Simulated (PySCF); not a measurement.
Gas-phase reaction: Br₂ + H₂O + O = 2 HOBr

Computed with PySCF and rigid-rotor harmonic-oscillator thermochemistry at 1 bar. † marks an energy on the PBE0/def2-TZVP geometry and frequencies; other levels use their own. Open shells (unrestricted): O (multiplicity 3, electronic degeneracy 9); the rest are closed-shell singlets. Spin-orbit splitting is ignored; it lowers the true energy and changes the entropy of O. Br: all electrons, no relativistic terms. The harmonic model lacks anharmonicity and excited electronic states, which grow with temperature; levels with a mode under 35 cm⁻¹ are left out.

ΔH° and ΔS° at 298 K: BLYP/def2-TZVP† -195 kJ, -101 J/K; HF/def2-TZVP† 82 kJ, -101 J/K; M06-2X/def2-TZVP† -161 kJ, -101 J/K; PBE/def2-SVP -215 kJ, -100 J/K; PBE/def2-TZVP† -212 kJ, -101 J/K; PBE0/def2-QZVP† -159 kJ, -101 J/K.

**Question.** With the heat capacities included, give log10 K (1 bar) at 1000, 1400, 1600, 1800, 2500 K from BLYP/def2-TZVP†, HF/def2-TZVP†, M06-2X/def2-TZVP†, PBE/def2-SVP, PBE/def2-TZVP†, PBE0/def2-QZVP†.

**Answer.** 
| T (K) | BLYP/def2-TZVP† | HF/def2-TZVP† | M06-2X/def2-TZVP† | PBE/def2-SVP | PBE/def2-TZVP† | PBE0/def2-QZVP† |
|---|---|---|---|---|---|---|
| 1000 | 4.7 | -9.8 | 2.9 | 5.8 | 5.6 | 2.8 |
| 1400 | 1.7 | -8.6 | 0.4 | 2.5 | 2.4 | 0.4 |
| 1600 | 0.8 | -8.3 | -0.3 | 1.5 | 1.4 | -0.4 |
| 1800 | 0.1 | -8.0 | -0.9 | 0.7 | 0.6 | -1.0 |
| 2500 | -1.5 | -7.4 | -2.3 | -1.1 | -1.2 | -2.3 |
